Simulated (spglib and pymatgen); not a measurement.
An unreduced description of a crystal follows.

```yaml
crystal:
  lattice:
    - [7.53475, -5.26637, 0.00000]
    - [7.53475, 0.00000, 0.00000]
    - [4.67187, 0.00000, 10.84753]
  atoms:
    - { symbol: O, position: [0.93313, 0.15350, 0.41500] }
    - { symbol: O, position: [0.31023, 0.88390, 0.53130] }
    - { symbol: O, position: [0.96913, 0.61750, 0.91500] }
    - { symbol: O, position: [0.79953, 0.45130, 0.59410] }
    - { symbol: O, position: [0.96913, 0.08010, 0.87420] }
    - { symbol: O, position: [0.91293, 0.49050, 0.74830] }
    - { symbol: O, position: [0.98933, 0.91410, 0.24830] }
    - { symbol: O, position: [0.41473, 0.16810, 0.41820] }
    - { symbol: O, position: [0.48753, 0.59530, 0.91820] }
    - { symbol: O, position: [0.10273, 0.78230, 0.69510] }
    - { symbol: O, position: [0.42033, 0.86680, 0.07500] }
    - { symbol: O, position: [0.59203, 0.10210, 0.03130] }
    - { symbol: O, position: [0.48193, 0.30520, 0.57500] }
    - { symbol: O, position: [0.98933, 0.74310, 0.54090] }
    - { symbol: O, position: [0.79953, 0.58550, 0.19510] }
    - { symbol: O, position: [0.42033, 0.92840, 0.71420] }
    - { symbol: O, position: [0.10273, 0.64810, 0.09410] }
    - { symbol: O, position: [0.93313, 0.61610, 0.37420] }
    - { symbol: O, position: [0.41473, 0.63830, 0.37100] }
    - { symbol: O, position: [0.48193, 0.36680, 0.21420] }
    - { symbol: O, position: [0.31023, 0.13150, 0.25790] }
    - { symbol: O, position: [0.59203, 0.34970, 0.75790] }
    - { symbol: O, position: [0.48753, 0.06550, 0.87100] }
    - { symbol: O, position: [0.91293, 0.31950, 0.04090] }
    - { symbol: Tm, position: [0.76623, 0.17720, 0.06620] }
    - { symbol: Tm, position: [0.21273, 0.10520, 0.89460] }
    - { symbol: Tm, position: [0.63413, 0.68380, 0.39460] }
    - { symbol: Tm, position: [0.13603, 0.05640, 0.22300] }
    - { symbol: Tm, position: [0.13603, 0.30740, 0.56620] }
    - { symbol: Tm, position: [0.68953, 0.12840, 0.39460] }
    - { symbol: Tm, position: [0.26813, 0.54980, 0.89460] }
    - { symbol: Tm, position: [0.76623, 0.92620, 0.72300] }
    - { symbol: W, position: [0.20593, 0.47010, 0.25790] }
    - { symbol: W, position: [0.69633, 0.76350, 0.03130] }
    - { symbol: W, position: [0.69633, 0.47970, 0.75790] }
    - { symbol: W, position: [0.20593, 0.75390, 0.53130] }
```

**Question.** What is the symmetry of this crystal? Give space group, standard cell and sites.

**Answer.** Monoclinic, point group 2/m, Pearson symbol mP36; the primitive cell holds 36 atoms. Sites, in one of the equivalent choices of origin:

Space group P2/c (No. 13); a = 7.5347 Å, b = 5.2664 Å, c = 11.2190 Å, α = γ = 90.00°, β = 104.78°

```tsv
atom	site	symmetry	x	y	z
Tm	2e	2	0.0000	0.7384	0.2500
Tm	4g	1	0.2029	0.1849	0.0784
Tm	2f	2	0.5000	0.6830	0.2500
W	4g	1	0.2786	0.2548	0.3867
O	4g	1	0.0608	0.0382	0.3963
O	4g	1	0.1496	0.5308	0.4304
O	4g	1	0.2115	0.4636	0.2264
O	4g	1	0.2891	0.0180	0.7704
O	4g	1	0.3676	0.1516	0.5505
O	4g	1	0.4871	0.3591	0.1133
```

Structure: Materials Project mp-778814, relaxed with DFT. Analysis: spglib and pymatgen, 0.01 Å.
